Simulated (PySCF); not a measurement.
Isomers of H5BSi2. Gas-phase values, no solvent. One relaxed conformer stands for each flexible species; it need not be the lowest. Strings in code marks are SMILES.

Calculation: PBE-D3(BJ)/def2-TZVP // PBE0-D3(BJ)/def2-TZVP (PySCF). All candidates: neutral, multiplicity 1. 

| Property | Result |
|---|---|
| HOMO–LUMO gap | 1.45 eV |
| LUMO | -3.73 eV |
| HOMO | -5.18 eV |

Problem. Say which member has these values.
(A) `[H]/B=[SiH]\[SiH3]`
(B) `B[SiH]=[SiH2]`
(C) `B1[SiH2][SiH2]1`

Solution. A, `[H]/B=[SiH]\[SiH3]`. The others give `B1[SiH2][SiH2]1`: 3.44 eV, -2.46 eV, -5.90 eV; `B[SiH]=[SiH2]`: 1.98 eV, -3.65 eV, -5.63 eV
